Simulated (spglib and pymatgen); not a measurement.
Given:

```yaml
crystal:
  lattice:
    - [0.00000, 5.27093, 5.27093]
    - [5.27093, 0.00000, 5.27093]
    - [5.27093, 5.27093, 0.00000]
  atoms:
    - { symbol: Cs, position: [0.75000, 0.75000, 0.75000] }
    - { symbol: Cs, position: [0.25000, 0.25000, 0.25000] }
    - { symbol: Li, position: [0.50000, 0.50000, 0.50000] }
    - { symbol: Lu, position: [0.00000, 0.00000, 0.00000] }
    - { symbol: Cl, position: [0.75384, 0.24616, 0.24616] }
    - { symbol: Cl, position: [0.24616, 0.75384, 0.75384] }
    - { symbol: Cl, position: [0.24616, 0.75384, 0.24616] }
    - { symbol: Cl, position: [0.75384, 0.24616, 0.75384] }
    - { symbol: Cl, position: [0.24616, 0.24616, 0.75384] }
    - { symbol: Cl, position: [0.75384, 0.75384, 0.24616] }
```

**Question.** Determine the space group and list the independent atoms.

**Answer.** Cubic, point group m-3m, Pearson symbol cF40; the primitive cell holds 10 atoms. Sites, in one of the equivalent choices of origin:

Space group Fm-3m (No. 225); a = b = c = 10.542 Å, α = β = γ = 90.00°

```json
[
 {"atom": "Cs", "site": "8c", "symmetry": "-43m", "x": "0.2500", "y": "0.2500", "z": "0.2500"},
 {"atom": "Li", "site": "4b", "symmetry": "m-3m", "x": "0.5000", "y": "0.5000", "z": "0.5000"},
 {"atom": "Lu", "site": "4a", "symmetry": "m-3m", "x": "0.0000", "y": "0.0000", "z": "0.0000"},
 {"atom": "Cl", "site": "24e", "symmetry": "4m.m", "x": "0.0000", "y": "0.0000", "z": "0.2462"}
]
```

Structure: Materials Project mp-570379, relaxed with DFT. By spglib and pymatgen, symprec 0.01 Å.
